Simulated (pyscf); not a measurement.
Elimination: H₃C–CH(CH₃)–O–Al(OH)–OH -> HO–Al(OH)–OH + H₂C=CH–CH₃

Gas phase, singlet surface, charge 0. Bonds broken: O2–C3, C4–H9. Bonds formed: O2–H9. PySCF, gas phase, ωB97X-D3(BJ)/def2-SVP geometries.

Transition state (Å):

```xyz
16

Al     1.2084     1.0687     1.1128
O     -0.4766     1.1288     0.9054
C     -1.7209    -0.1680     0.1204
C     -2.5753     0.8782    -0.3119
C     -0.8342    -0.9195    -0.8225
O      2.2455     2.4116     1.2776
O      1.9252    -0.4824     1.0949
H     -1.9189    -0.6497     1.0832
H     -1.5163     1.5157     0.2747
H     -2.6299     1.0768    -1.3885
H     -3.4832     1.0770     0.2669
H      0.0587    -1.3217    -0.3241
H     -0.5299    -0.2750    -1.6610
H     -1.4194    -1.7584    -1.2386
H      1.9476     3.3227     1.3077
H      2.8684    -0.6240     1.1980
```

One imaginary mode, 2028i cm⁻¹; descent along it reached the two sides named, in the forms told below.

```tsv
bond	change	reactant side (Å)	saddle	product side
O2–C3	breaks	1.412	1.961	3.2
C4–H9	breaks	1.101	1.368	2.431
O2–H9	forms	2.6	1.276	0.964
```

Electronic energies relative to the reactant's lowest minimum found (kcal/mol):

| level | barrier | reaction energy | reverse barrier |
|---|---|---|---|
| ωB97X-D3(BJ)/def2-TZVP | 70.1 | +20.0 | 50.1 |
| PBE/def2-TZVP | 57.5 | +14.8 | 42.7 |
| r²SCAN/def2-TZVP | 62.3 | +17.6 | 44.7 |
| B3LYP-D3(BJ)/def2-TZVP | 63.9 | +15.7 | 48.3 |
| PBE0-D3(BJ)/def2-TZVP | 65.9 | +19.7 | 46.1 |
| M06-2X/def2-TZVP | 69.5 | +18.3 | 51.2 |
| ωB97M-D3(BJ)/def2-TZVP | 66.7 | +16.6 | 50.1 |
| HF/def2-TZVP | 82.9 | +10.7 | 72.3 |

With ωB97M-D3(BJ)/def2-TZVP energies and thermal terms (ideal gas, 1 atm, RRHO with modes under 100 cm⁻¹ raised to 100, one conformer, R ln 2 for chiral ones without a mode under 150 cm⁻¹), in kcal/mol:

```
T (K)   ΔH‡   ΔG‡     ΔH     ΔG
-----  ----  ----  -----  -----
298    61.6  61.4  +13.6   +1.3
600    62.0  61.0  +13.6  -11.2
900    62.1  60.4  +13.0  -23.5
1200   62.0  59.9  +12.1  -35.5
```

On the product side the descent ends in a complex (not fully relaxed), 4.2 kcal/mol under the separated species and 54.3 kcal/mol under the saddle at ωB97X-D3(BJ)/def2-TZVP. One saddle was located; it need not be the lowest between these sides.
